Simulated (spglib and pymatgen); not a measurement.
# RbPrF₄ structure problem

Space group Pnma (No. 62); a = 6.3960 Å, b = 3.7935 Å, c = 16.0776 Å, α = β = γ = 90.00°

```csv
atom,site,symmetry,x,y,z
Rb,4c,.m.,0.2251,0.2500,0.2013
Pr,4c,.m.,0.2484,0.7500,0.4425
F,4c,.m.,0.1091,0.2500,0.3706
F,4c,.m.,0.1341,0.2500,0.5367
F,4c,.m.,0.0001,0.2500,0.0557
F,4c,.m.,0.0953,0.2500,0.8124
```

Q: Treat the ions as point charges Rb +1, Pr +3, F -1: what are the Madelung potentials and the lattice sum per formula unit?

A: Ewald energy -65.22 eV per RbPrF4 (-6293 kJ/mol). Potentials: Rb (4c) -10.97 V, Pr (4c) -25.79 V, F (4c at 0.109, 0.250, 0.371) 10.43 V, F (4c at 0.134, 0.250, 0.537) 11.45 V, F (4c at 0.000, 0.250, 0.056) 11.64 V, F (4c at 0.095, 0.250, 0.812) 8.59 V (zero of potential: the cell average). This is the point-charge term alone, without repulsion, polarisation or covalency.

Coordinates from mp-1209185 of the Materials Project (computed, not measured). (spglib and pymatgen; tolerance 0.01 Å.)
